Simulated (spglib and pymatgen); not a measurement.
**Ho5BiPd2: a form to analyse**

Ho5BiPd2: tetragonal, a = 7.7546 Å, b = 7.7546 Å, c = 13.6146 Å, α = 90.00°, β = 90.00°, γ = 90.00°.

Give the spacings of the planes (-2 1 1) and (-1 1 2) and the angle between them.

d(-2 1 1) = 3.361 Å, d(-1 1 2) = 4.270 Å, angle between normals 29.4°; both lie in the zone [1 3 -1].

Give the spacings of the planes (101) and (233) and the angle between them.

d(101) = 6.738 Å, d(233) = 1.944 Å, angle between normals 49.6°; both lie in the zone [-3 -1 3].

Give the spacings of the planes (-2 0 3) and (023) and the angle between them.

d(-2 0 3) = 2.948 Å, d(023) = 2.948 Å, angle between normals 65.0°; both lie in the zone [-3 3 -2].

Structure: Materials Project mp-1212221, relaxed with DFT. Analysis: spglib and pymatgen, 0.01 Å.
